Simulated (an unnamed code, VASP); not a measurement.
**Cross-check of InAs between VASP and the unnamed code**

One calculation is typed for both programs; each brings its own data sets and cutoff. How far apart do they land? The cell is taken from a series of VASP runs on this material, whose earlier steps may have relaxed, scaled or displaced it; both programs get it as it stands.

Main program and level: unnamed code; plane waves, with VASP 6.6.1 beside it; band structure at r2SCAN, band structure at LDA, spin-orbit coupling and band structure at r2SCAN, spin-orbit coupling.

## Step 1: The starting structure

Symmetry: F-43m, No. 216, cubic system. The conventional cell has a = 6.058 Å, b = 6.058 Å, c = 6.058 Å, α = 90.00°, β = 90.00°, γ = 90.00°. Nearest to In lie 4 As at 2.62 Å. Nearest to As lie 4 In at 2.62 Å. Farther neighbours are not listed.

Coordinates:

```cif
data_structure
_symmetry_space_group_name_H-M 'F-43m'
_symmetry_Int_Tables_number 216
_cell_length_a 6.0580
_cell_length_b 6.0580
_cell_length_c 6.0580
_cell_angle_alpha 90.000
_cell_angle_beta 90.000
_cell_angle_gamma 90.000
_cell_volume 222.32
loop_
_atom_site_label
_atom_site_type_symbol
_atom_site_symmetry_multiplicity
_atom_site_Wyckoff_symbol
_atom_site_fract_x
_atom_site_fract_y
_atom_site_fract_z
_atom_site_occupancy
In1 In 4 a 0.00000 0.00000 0.00000 1
As1 As 4 c 0.25000 0.25000 0.25000 1
```

## Step 2: unnamed code: band structure, r2SCAN

The unnamed code runs on its default PAW (the set named soft_2) files.

Levels along a path test the potential and the projectors away from the mesh points.

input.yaml

```yaml
crystal:
  lattice:
    - [0.0, 3.029, 3.029]
    - [3.029, 0.0, 3.029]
    - [3.029, 3.029, 0.0]
  atoms:
    - { symbol: In, position: [0.0, 0.0, 0.0] }
    - { symbol: As, position: [0.75, 0.75, 0.75] }
hamiltonian:
  xc: r2scan
  pseudopotentials: { kind: paw }
kpoints:
  mp_grid: { grid: [6, 6, 6] }
  band_path:
    path:
      - [0.0, 0.0, 0.0]
      - [0.16667, 0.0, 0.16667]
      - [0.33333, 0.0, 0.33333]
      - [0.5, 0.0, 0.5]
      - [0.5, 0.08333, 0.58333]
      - [0.5, 0.19444, 0.69444]
      - [0.5, 0.25, 0.75]
      - [0.45833, 0.29167, 0.75]
      - [0.40278, 0.34722, 0.75]
      - [0.375, 0.375, 0.75]
      - [0.20833, 0.20833, 0.41667]
      - [0.08333, 0.08333, 0.16667]
      - [0.0, 0.0, 0.0]
      - [0.22222, 0.22222, 0.22222]
      - [0.38889, 0.38889, 0.38889]
      - [0.51389, 0.47222, 0.51389]
      - [0.55556, 0.38889, 0.55556]
      - [0.61111, 0.27778, 0.61111]
      - [0.61111, 0.25, 0.63889]
      - [0.56944, 0.25, 0.68056]
      - [0.51389, 0.25, 0.73611]
      - [0.5, 0.27778, 0.72222]
      - [0.5, 0.38889, 0.61111]
      - [0.5, 0.47222, 0.52778]
      - [0.48611, 0.48611, 0.52778]
      - [0.43056, 0.43056, 0.63889]
      - [0.38889, 0.38889, 0.72222]
      - [0.59722, 0.19444, 0.59722]
      - [0.55556, 0.11111, 0.55556]
      - [0.5, 0.0, 0.5]
    npoints: 1
scf:
  occupations: { method: gaussian, width: 0.03 }
  n_extra_bands: 7
output:
  forces: true
  stress: true
  eigenvalues: true
```

The run is started by

```bash
dft run input.yaml --threads 2 --pin off --max-ram 4608MiB --backend cpu --events-out ev --progress --plain --runs-dir out
```

Numbers of over 12 decimals in the logs are rounded to 6 here.

The log of the run:

```text
scf.n_extra_bands = 7 over 14 filled bands (N_el = 28.0): the run solves 21 bands
Engine: dft, aarch64-unknown-linux-gnu
Pseudopotentials: kind: paw
Pseudopotential: In, paw, valence charge 13, recommended cutoff 500 eV (meta_gga), In.paw
Pseudopotential: As, paw, valence charge 15, recommended cutoff 500 eV (meta_gga), As.paw
Functional definition: r2SCAN
  parameter k0 = 0.174
  parameter k1 = 0.065
  parameter a1 = 4.9479
  exchange = r2scan_x(k0 = k0, k1 = k1, a1 = a1)
  correlation = r2scan_c
Crystal: 2 atoms, lattice volume = 55.581 Å³
Basis set: ecut = 500 eV, 1411 PW (Γ), exchange–correlation on 128×128×128 points (64 copies of the dense FFT grid, shifted against one another)
Bands: 21, of which v1, the nominal top of the filled ones, is band 14 counted from 1 (13 counted from 0)
Symmetry: 24 space group operations
Space group: F-43m (ITA 216), of the structure as read, at distance tolerance 3.8e-5 Å
k-points: 16 of 216 (time reversal used)
Non-local potential: In, projectors of the file, l = 0: 2, l = 1: 2, l = 2: 2, l = 3: 2
Non-local potential: As, projectors of the file, l = 0: 2, l = 1: 2, l = 2: 3, l = 3: 1
PAW form: soft (Blöchl's): semilocal exchange-correlation on the pseudo side does not see the compensation charge
PAW frozen core: In, regenerated for the run's functional (the file was generated under x = pbe(κ = 0.804, μ = 0.219515), c = pbe(β = 0.066725))
PAW frozen core: As, regenerated for the run's functional (the file was generated under x = pbe(κ = 0.804, μ = 0.219515), c = pbe(β = 0.066725))
PAW one-centre angular grid: In, 590 points (default); XC on 289 of its mesh's 2783 points in the sphere
PAW one-centre angular grid: As, 590 points (default); XC on 160 Gauss nodes
Initial density: superposition of atomic densities (neutral atoms: chi_scale 0, normalization atom), corrected by the library's trained network
Initial wavefunctions: pseudopotential atomic-orbital guess
Functional: x = r2scan, c = r2scan; τ floored in thin density (d = 2e-4 eV/Å³)
SCF iter   1: F=—  HF=-10477.148363 eV  |F-HF|=—  |Δ(HF+E_count)|=         —  Δρ=6.10e-3  dr2=1.16e-2  dr2_τ=8.42e-3  ethr=1.77e-3  ⟨swp⟩=6.1  Hψ=1697  notcnv=0
preconditioner: auto → none  [insulator: Δε(μ)=0.175 eV  Ē_g=17.886 eV  σ=0.030 eV  W_gap=1.00  n_scr=14 (ndim 8)  ℏωp=21.1 eV  f_vac=0.106  D(μ)=0.00/eV (n_scr^D=0)  ε∞_Penn≈2.4]
SCF iter   2: F=—  HF=-10477.155900 eV  |F-HF|=—  |Δ(HF+E_count)|=   7.54e-3  Δρ=1.82e-3  dr2=1.28e-3  dr2_τ=6.94e-5  ethr=4.14e-5  ⟨swp⟩=2.4  Hψ=776  notcnv=0  defer=38
SCF iter   3: F=—  HF=-10477.156256 eV  |F-HF|=—  |Δ(HF+E_count)|=   3.56e-4  Δρ=7.39e-4  dr2=1.78e-4  dr2_τ=3.86e-6  ethr=4.58e-6  ⟨swp⟩=1.9  Hψ=362  notcnv=0  defer=38
SCF iter   4: F=—  HF=-10477.156323 eV  |F-HF|=—  |Δ(HF+E_count)|=   6.77e-5  Δρ=7.57e-5  dr2=2.87e-6  dr2_τ=6.26e-8  ethr=6.37e-7  ⟨swp⟩=2.9  Hψ=503  notcnv=0  defer=38
SCF iter   5: F=—  HF=-10477.156323 eV  |F-HF|=—  |Δ(HF+E_count)|=   5.86e-7  Δρ=2.85e-5  dr2=5.79e-7  dr2_τ=1.14e-8  ethr=1.02e-8  ⟨swp⟩=2.0  Hψ=522  notcnv=0  defer=38
SCF iter   6: F=-10477.156323 eV  HF=-10477.156323 eV  |F-HF|=5.27e-8  |Δ(HF+E_count)|=   6.37e-8  Δρ=1.22e-5  dr2=9.44e-8  dr2_τ=9.44e-10  ethr=3.57e-10  ⟨swp⟩=7.6  Hψ=1625  notcnv=0
SCF 1 converged in 6 iterations: F = -10477.156323 eV  dr2 = 9.44e-8
  greatest PAW one-centre occupation: 0.999 electrons in one spin orbital (limit 2), on the As atom at site 1 (counted from 0), in its partial waves of l = 2
NSCF: frozen V_eff on 30 k-points
SCF converged after 6 iterations
Free energy (F): -10477.156323 eV
Harris-Foulkes:  -10477.156323 eV  (|F-HF|=5.27e-8)
Internal energy: -10477.156323 eV  (E = F + TS)
E sigma→0 (E₀):  -10477.156323 eV
Fermi energy:    7.659430 eV
--- Per-component energies (eV) ---
  E_band       = -332.004972
  E_kinetic    = 346.776598
  E_local      = -3286.009339  (includes V_loc(G=0)·N_el)
  E_nonlocal   = -301.963477
  E_hartree    = 1591.378273
  E_xc         = -275.031252
  E_vxc        = -190.885268  (∫ρ·V_xc dr)
  E_paw        = -6033.195708  (= ΣΔE_a)
  E_vpaw       = -94.433524  (= ΣTr[D̂ρ^β])
  E_aug_tail   = 0.000002  (compensation charges beyond the density's cutoff)
  E_vtau       = 11.755181  (kinetic-family band-sum trace: ∫τ·v_τ [+ j·A + Jᵃ·Aᵃ] dr)
  E_ewald      = -2518.619559
  E_core_change = -0.491862  (= ΣΔE_core)
  E_smearing   = -0.000000  (= −TS)
  E_closure    = 0.000000  (closes the sum)
  Σ components = -10477.156323   (vs F -10477.156323, Δ=0.00e0)
--- Forces (eV/Å), atoms counted from 1 ---
  atom   1  In    -0.00000000     0.00000000     0.00000000
  atom   2  As     0.00000000    -0.00000000    -0.00000000
  max |Σ_I F_I| component: 2.26e-16 eV/Å
--- Stress (GPa, compression-positive) ---
        1.509927       0.000000      -0.000000
        0.000000       1.509927       0.000000
       -0.000000       0.000000       1.509927
  P = ⅓ Tr σ = 1.5099 GPa (15.099 kbar)
--- Band table (eV; the first three rows and the last of 16) ---
  k-point 0: bands = [... 10 lower, -4.7102, 7.5481, 7.5481, 7.5481, 7.7664, 11.8222, 11.8222, 11.8222, ... 3 higher]
  k-point 1: bands = [... 10 lower, -4.4159, 5.1062, 7.2321, 7.2321, 9.1327, 12.2436, 12.2764, 12.2764, ... 3 higher]
  k-point 2: bands = [... 10 lower, -3.6869, 2.7705, 6.7429, 6.7429, 9.0140, 12.6424, 12.6424, 14.1352, ... 3 higher]
  k-point 15: bands = [... 10 lower, -2.5862, 1.7492, 4.6851, 4.7555, 10.9520, 11.3192, 14.4716, 15.0107, ... 3 higher]
```

Wall time 8.6 s (2 threads of Arm Neoverse N1, shared host); peak memory 0.45 GiB; 16 s of CPU time.

In the SCF lines HF is the Harris–Foulkes energy and dr2 the Hartree energy of the density residual, in eV; the loop may stop once dr2 is under the threshold and the program's other checks hold. Hψ counts applications of the Hamiltonian.

## Step 3: VASP: band structure, r2SCAN

The same cell, functional, mesh and smearing now go to VASP, with its own data sets and cutoff.

Lines of VASP's logs that name or quote its potential files are left out.

INCAR

```
SYSTEM = InAs
PREC = Accurate
ENCUT = 350
EDIFF = 1E-06
NELM = 100
ISMEAR = 0
SIGMA = 0.03
LREAL = .FALSE.
ALGO = Normal
METAGGA = R2SCAN
LASPH = .TRUE.
NBANDS = 21
LORBIT = 11
LWAVE = .FALSE.
LCHARG = .FALSE.
KPAR = 4
```

POSCAR

```
InAs
1.0
    0.0000000000      3.0290000000      3.0290000000
    3.0290000000      0.0000000000      3.0290000000
    3.0290000000      3.0290000000      0.0000000000
In As
1 1
Direct
    0.0000000000      0.0000000000      0.0000000000
    0.7500000000      0.7500000000      0.7500000000
```

KPOINTS

```
Automatic mesh
0
Gamma
6 6 6
0 0 0
```

KPOINTS_OPT

```
Line mode
10
Line-mode
Reciprocal
  0.00000000   0.00000000   0.00000000 GAMMA
  0.50000000   0.00000000   0.50000000 X

  0.50000000   0.00000000   0.50000000 X
  0.50000000   0.25000000   0.75000000 W

  0.50000000   0.25000000   0.75000000 W
  0.37500000   0.37500000   0.75000000 K

  0.37500000   0.37500000   0.75000000 K
  0.00000000   0.00000000   0.00000000 GAMMA

  0.00000000   0.00000000   0.00000000 GAMMA
  0.50000000   0.50000000   0.50000000 L

  0.50000000   0.50000000   0.50000000 L
  0.62500000   0.25000000   0.62500000 U

  0.62500000   0.25000000   0.62500000 U
  0.50000000   0.25000000   0.75000000 W

  0.50000000   0.25000000   0.75000000 W
  0.50000000   0.50000000   0.50000000 L

  0.50000000   0.50000000   0.50000000 L
  0.37500000   0.37500000   0.75000000 K

  0.62500000   0.25000000   0.62500000 U
  0.50000000   0.00000000   0.50000000 X
```

The projector-augmented-wave data sets are In_d and As (PBE family, release 64).

The run is started by

```bash
mpirun -np 4 vasp_std
```

The log of the run:

```text
[banner, memory and clock lines left out]
running    4 mpi-ranks, on    1 nodes
 distrk:  each k-point on    1 cores,    4 groups
 distr:  one band on    1 cores,    1 groups

 POSCAR found type information on POSCAR InAs
 POSCAR found :  2 types and       2 ions
|                                                                             |
|               ----> ADVICE to this user running VASP <----                  |
|                                                                             |
|     You enforced a specific xc type in the INCAR file but a different       |
|     [... a line on the potential file left out ...]
|     I HOPE YOU KNOW WHAT YOU ARE DOING!                                     |
|                                                                             |

 LDA part: xc-table for (None), standard interpolation
 POSCAR, INCAR and KPOINTS ok, starting setup
 FFT: planning ... GRIDC
 FFT: planning ... GRID_SOFT
 FFT: planning ... GRID
 WAVECAR not read
 entering main loop
       N       E                     dE             d eps       ncg     rms          rms(c)
DAV:   1     0.859280426735E+02    0.85928E+02   -0.62710E+03   695   0.720E+02
DAV:   2    -0.310413820813E+02   -0.11697E+03   -0.10950E+03   732   0.237E+02
DAV:   3    -0.411208286566E+02   -0.10079E+02   -0.10008E+02   785   0.676E+01
DAV:   4    -0.414103603666E+02   -0.28953E+00   -0.28928E+00   816   0.114E+01
DAV:   5    -0.414277872060E+02   -0.17427E-01   -0.17425E-01  1028   0.255E+00    0.621E+00
DAV:   6    -0.380441452076E+02    0.33836E+01   -0.12787E+00   832   0.202E+01    0.303E+00
DAV:   7    -0.380251687253E+02    0.18976E-01   -0.18918E-01   775   0.263E+00    0.182E+00
DAV:   8    -0.380324818417E+02   -0.73131E-02   -0.17868E-02   813   0.847E-01    0.701E-01
DAV:   9    -0.380336334831E+02   -0.11516E-02   -0.14540E-03   811   0.247E-01    0.173E-01
DAV:  10    -0.380336775005E+02   -0.44017E-04   -0.19809E-04   889   0.107E-01    0.144E-01
DAV:  11    -0.380337086157E+02   -0.31115E-04   -0.45754E-05   742   0.705E-02    0.261E-02
DAV:  12    -0.380337017194E+02    0.68962E-05   -0.94666E-06   819   0.223E-02    0.247E-02
DAV:  13    -0.380337013835E+02    0.33598E-06   -0.22600E-06   796   0.851E-03
   1 F= -.38033701E+02 E0= -.38033701E+02  d E =-.622625E-09
 Start KPOINTS_OPT (optional k-point list driver)
k-point batch [1-16\100]
       N       E                     dE             ncg
DAV:   1     0.313720364980E+03   -0.52336E+04      690
DAV:   2    -0.158167832599E+04   -0.18954E+04      727
DAV:   3    -0.174510561914E+04   -0.16343E+03      813
DAV:   4    -0.174934245271E+04   -0.42368E+01      833
DAV:   5    -0.174958220596E+04   -0.23975E+00      998
DAV:   6    -0.174958694812E+04   -0.47422E-02      860
DAV:   7    -0.174958712470E+04   -0.17659E-03     1038
DAV:   8    -0.174958712683E+04   -0.21248E-05      692
DAV:   9    -0.174958712692E+04   -0.91084E-07      526
[...]
k-point batch [97-100\100]
       N       E                     dE             ncg
DAV:   1     0.621335582725E+04   -0.20313E+04      168
DAV:   2     0.576579115675E+04   -0.44756E+03      176
DAV:   3     0.573056873380E+04   -0.35222E+02      225
DAV:   4     0.572972374819E+04   -0.84499E+00      216
DAV:   5     0.572968484274E+04   -0.38905E-01      246
DAV:   6     0.572968414767E+04   -0.69507E-03      216
DAV:   7     0.572968409290E+04   -0.54773E-04      268
DAV:   8     0.572968409268E+04   -0.21592E-06      160
```

From OUTCAR (step 3):

```text
ion  position               nearest neighbor table
   1  0.000  0.000  0.000-   2 2.62   2 2.62   2 2.62   2 2.62
   2  0.750  0.750  0.750-   1 2.62   1 2.62   1 2.62   1 2.62

  LATTYP: Found a face centered cubic cell.
 ALAT       =     6.0580000000

 Subroutine GETGRP returns: Found 24 space group operations
 (whereof 24 operations were pure point group operations)

The static configuration has the point symmetry T_d .

 Found     16 irreducible k-points:

   k-points           NKPTS =     16   k-points in BZ     NKDIM =     16   number of bands    NBANDS=     21

   dimension x,y,z NGX =    28 NGY =   28 NGZ =   28
   dimension x,y,z NGXF=    56 NGYF=   56 NGZF=   56

   ENCUT  =  350.0 eV  25.72 Ry    5.07 a.u.   6.53  6.53  6.53*2*pi/ulx,y,z

   NELECT =      18.0000    total number of electrons

 k-points in reciprocal lattice and weights: Automatic mesh
   0.00000000  0.00000000  0.00000000       0.005
   0.16666667  0.00000000  0.00000000       0.037
   0.33333333  0.00000000  0.00000000       0.037
   0.50000000  0.00000000  0.00000000       0.019
   0.16666667  0.16666667  0.00000000       0.028
   0.33333333  0.16666667  0.00000000       0.111
   0.50000000  0.16666667  0.00000000       0.111
  -0.33333333  0.16666667  0.00000000       0.111
  -0.16666667  0.16666667  0.00000000       0.056
[...]
-0.33333333  0.33333333  0.16666667       0.111
  -0.33333333  0.50000000  0.16666667       0.056

 average (electrostatic) potential at core
       1-102.2454       2 -54.1789

 E-fermi :   4.3349

 k-point     1 :       0.0000    0.0000    0.0000
  band No.  band energies     occupation
    ...
      5     -10.4727      2.00000
      6      -8.0396      2.00000
      7       4.2246      2.00000
      8       4.2246      2.00000
      9       4.2246      2.00000
     10       4.4407      0.00000
     11       8.4895      0.00000
     12       8.4896      0.00000
     13       8.4896      0.00000
     14      12.2713      0.00000
    ...

 k-point     2 :       0.1667    0.0000    0.0000
  band No.  band energies     occupation
    ...
      5     -10.4721      2.00000
      6      -7.7442      2.00000
      7       1.7799      2.00000
      8       3.9079      2.00000
      9       3.9079      2.00000
     10       5.8074      0.00000
     11       8.9125      0.00000
     12       8.9437      0.00000
     13       8.9437      0.00000
     14      13.2984      0.00000
    ...

 k-point     3 :       0.3333    0.0000    0.0000
  band No.  band energies     occupation
    ...
      5     -10.4685      2.00000
      6      -7.0130      2.00000
      7      -0.5581      2.00000
      8       3.4178      2.00000
      9       3.4178      2.00000
     10       5.6869      0.00000
     11       9.3093      0.00000
     12       9.3094      0.00000
     13      10.8072      0.00000
     14      12.9045      0.00000
    ...

  Total        0.4501197      0.4501197      0.4501197      0.0000000     -0.0000000      0.0000000
  in kB       12.9751033     12.9751033     12.9751033      0.0000000     -0.0000000      0.0000000
  external PRESSURE =      12.9751033 kB  Pullay stress =       0.0000000 kB

  energy-cutoff  :      350.00
  volume of cell :       55.58
      direct lattice vectors                 reciprocal lattice vectors
     0.000000000  3.029000000  3.029000000    -0.165070981  0.165070981  0.165070981
     3.029000000  0.000000000  3.029000000     0.165070981 -0.165070981  0.165070981
     3.029000000  3.029000000  0.000000000     0.165070981  0.165070981 -0.165070981

 POSITION                                       TOTAL-FORCE (eV/Angst)
 -----------------------------------------------------------------------------------
      0.00000      0.00000      0.00000         0.000000      0.000000      0.000000
      4.54350      4.54350      4.54350        -0.000000     -0.000000     -0.000000
 -----------------------------------------------------------------------------------
    total drift:                               -0.000012     -0.000012     -0.000012

  FREE ENERGIE OF THE ION-ELECTRON SYSTEM (eV)
  ---------------------------------------------------
  free  energy   TOTEN  =       -38.0337013835 eV

  energy  without entropy=      -38.0337013828  energy(sigma->0) =      -38.03370138

 total charge
# of ion       s       p       d       tot
------------------------------------------
    1        0.832   0.760   9.890  11.482
    2        1.210   1.620   0.022   2.852
--------------------------------------------------
tot          2.042   2.380   9.912  14.334

[... 3 further parts left out ...]
```

The PAW data sets were made with PBE, which is usual practice but a small mismatch for other functionals.

## Step 4: Differences

Known differences besides the potentials themselves: VASP keeps PBE cores, the unnamed code makes them for the functional; the data sets hold 28 valence electrons in the unnamed code (default PAW (the set named soft_2) files) and 18 in VASP; the cutoff is 500 eV in the unnamed code and 350 eV in VASP. Total energies have different zeros and are not compared.

Compared:

```csv
quantity,unnamed code,VASP,difference
pressure (GPa),1.51,1.30,+0.21
gap over the path points (eV),0.218,0.216,+0.002
```

Levels at points of the path, from each program's valence-band top (eV; 3 filled, then empty):

```csv
k (reciprocal lattice),unnamed code,VASP
0.000 0.000 0.000,0.00 0.00 0.00 0.22 4.27 4.27,0.00 0.00 0.00 0.22 4.26 4.26
0.167 0.000 0.167,-2.47 -0.84 -0.84 2.55 3.24 5.56,-2.47 -0.84 -0.84 2.55 3.23 5.55
0.333 0.000 0.333,-4.75 -1.95 -1.95 2.14 2.90 7.97,-4.75 -1.95 -1.95 2.13 2.90 7.96
0.500 0.000 0.500,-5.91 -2.37 -2.37 1.84 2.35 9.80,-5.92 -2.38 -2.38 1.83 2.35 9.80
0.500 0.083 0.583,-5.88 -2.55 -2.53 2.28 2.77 8.79,-5.88 -2.55 -2.53 2.27 2.76 8.78
0.500 0.194 0.694,-5.78 -2.94 -2.86 3.87 4.14 6.32,-5.79 -2.94 -2.86 3.86 4.14 6.31
0.500 0.250 0.750,-5.76 -3.01 -2.91 4.58 4.59 5.48,-5.76 -3.01 -2.92 4.58 4.58 5.47
0.458 0.292 0.750,-5.76 -3.16 -2.62 3.74 4.67 6.06,-5.76 -3.17 -2.62 3.73 4.67 6.06
0.403 0.347 0.750,-5.76 -3.31 -2.09 2.60 4.63 7.35,-5.77 -3.31 -2.09 2.59 4.63 7.34
0.375 0.375 0.750,-5.77 -3.33 -1.99 2.42 4.62 7.85,-5.77 -3.33 -1.99 2.41 4.62 7.84
```

Among the levels compared at these points, filled levels agree within 8 meV and empty ones within 11 meV.

[end of part 1 of 2]

[Lines on the potential files, build, host, timing and source positions are cut from VASP's logs without a mark.]

[Logs are printed without paths, hosts, clocks, repeated set-up lines and the standing remarks that a program may print on its own settings, such as how far it seeks lower states.]

[Hosts, paths, dates, database ids (printed as entryN), source tags and the programs' standing remarks are cut or masked in the printed files.]
